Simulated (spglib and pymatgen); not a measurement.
A powder of Tm5P12Ir19 is hexagonal.

Simulated powder pattern, Cu Kα, λ = 1.54184 Å (kinematic, ideal powder, no thermal factors, no anomalous dispersion; the 18 strongest lines at most, above 1 %, up to 2θ = 90°):

```json
[
 {"2θ (°)": "28.28", "I/Imax (%)": "20"},
 {"2θ (°)": "31.37", "I/Imax (%)": "9.5"},
 {"2θ (°)": "36.47", "I/Imax (%)": "100"},
 {"2θ (°)": "37.42", "I/Imax (%)": "14"},
 {"2θ (°)": "37.71", "I/Imax (%)": "5.1"},
 {"2θ (°)": "44.39", "I/Imax (%)": "5.1"},
 {"2θ (°)": "46.06", "I/Imax (%)": "19"},
 {"2θ (°)": "46.24", "I/Imax (%)": "7.9"},
 {"2θ (°)": "47.56", "I/Imax (%)": "7.2"},
 {"2θ (°)": "50.07", "I/Imax (%)": "16"},
 {"2θ (°)": "50.81", "I/Imax (%)": "6.1"},
 {"2θ (°)": "54.93", "I/Imax (%)": "7.0"},
 {"2θ (°)": "63.51", "I/Imax (%)": "6.1"},
 {"2θ (°)": "67.32", "I/Imax (%)": "5.3"},
 {"2θ (°)": "69.12", "I/Imax (%)": "6.0"},
 {"2θ (°)": "70.38", "I/Imax (%)": "12"},
 {"2θ (°)": "75.11", "I/Imax (%)": "5.6"},
 {"2θ (°)": "78.93", "I/Imax (%)": "11"}
]
```

Index the lines and give the lattice centring and cell parameters.

Centring P, a = b = 12.6224 Å, c = 3.9414 Å, α = β = 90.00°, γ = 120.00°. Lines: 28.28° (2 2 -4 0), 31.37° (2 1 -3 1), 36.47° (2 2 -4 1), 37.42° (3 1 -4 1), 37.71° (4 1 -5 0), 44.39° (4 1 -5 1), 46.06° (0002), 46.24° (5 1 -6 0), 47.56° (5 0 -5 1), 50.07° (6 0 -6 0), 50.81° (4 3 -7 0), 54.93° (2 2 -4 2), 63.51° (4 4 -8 1), 67.32° (5 1 -6 2), 69.12° (7 1 -8 1), 70.38° (6 0 -6 2), 75.11° (7 2 -9 1), 78.93° (2 2 -4 3). The structure behind the pattern has space group P-62m (No. 189); the lines alone need not fix it.

The structure is the DFT-relaxed one (GGA, GGA+U or r2SCAN) of Materials Project entry mp-1216942. Analysis: spglib and pymatgen, 0.01 Å.
